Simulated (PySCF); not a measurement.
C3H3BO3, SMILES C=C1OB(O)C1=O. Geometry: PBE0-D3(BJ)/def2-SVP. The structure was generated by enumeration, and PubChem lists no compound with its InChIKey, so it may never have been made. One conformer was computed; it need not be the lowest.

Computed equilibrium geometry at PBE0-D3(BJ)/def2-SVP (PySCF confirms it by a frequency run) as Cartesian coordinates in Å, and its point group (one conformer of several):
point group Cs.
```xyz
10

C     -0.6984     2.2477     0.0000
C     -0.3788     0.9585     0.0000
O     -1.2385    -0.1446     0.0000
B     -0.2170    -1.0850     0.0000
O     -0.3787    -2.4073     0.0000
C      0.8801     0.1271     0.0000
O      2.0476     0.3962     0.0000
H      0.1103     2.9800     0.0000
H     -1.7358     2.5872     0.0000
H      0.4503    -2.8964     0.0000
```
